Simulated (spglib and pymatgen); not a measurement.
ScCrO$_{3}$ in Pnma

```cif
data_Cr4O12Sc4
_chemical_formula_sum 'Sc4 Cr4 O12'
_space_group_name_H-M_alt 'Pnma'
_space_group_IT_number 62
_space_group_name_Hall '-P 2ac 2n'
_cell_length_a 5.40796
_cell_length_b 7.55397
_cell_length_c 5.08888
_cell_angle_alpha 90.000
_cell_angle_beta 90.000
_cell_angle_gamma 90.000
loop_
_atom_site_label
_atom_site_type_symbol
_atom_site_symmetry_multiplicity
_atom_site_Wyckoff_symbol
_atom_site_fract_x
_atom_site_fract_y
_atom_site_fract_z
_atom_site_occupancy
Sc1 Sc 4 c 0.43090 0.25000 0.47390 1
Cr1 Cr 4 b 0.00000 0.00000 0.50000 1
O1 O 4 c 0.06380 0.25000 0.64170 1
O2 O 8 d 0.19120 0.07330 0.18550 1
```

Problem. Decompose the zone-centre vibrations into irreducible representations and say which are IR or Raman active.

Solution. Point group mmm, 20 atoms in the primitive cell, 60 modes. Γ = 7Ag + 5B1g + 7B2g + 5B3g + 8Au + 10B1u + 8B2u + 10B3u. Acoustic: B1u + B2u + B3u. IR active: 9B1u + 7B2u + 9B3u. Raman active: 7Ag + 5B1g + 7B2g + 5B3g. Silent: 8Au. (Labels as in phonopy's character tables, standard setting.)

Coordinates from mp-18961 of the Materials Project (computed, not measured). (spglib and pymatgen; tolerance 0.01 Å.)
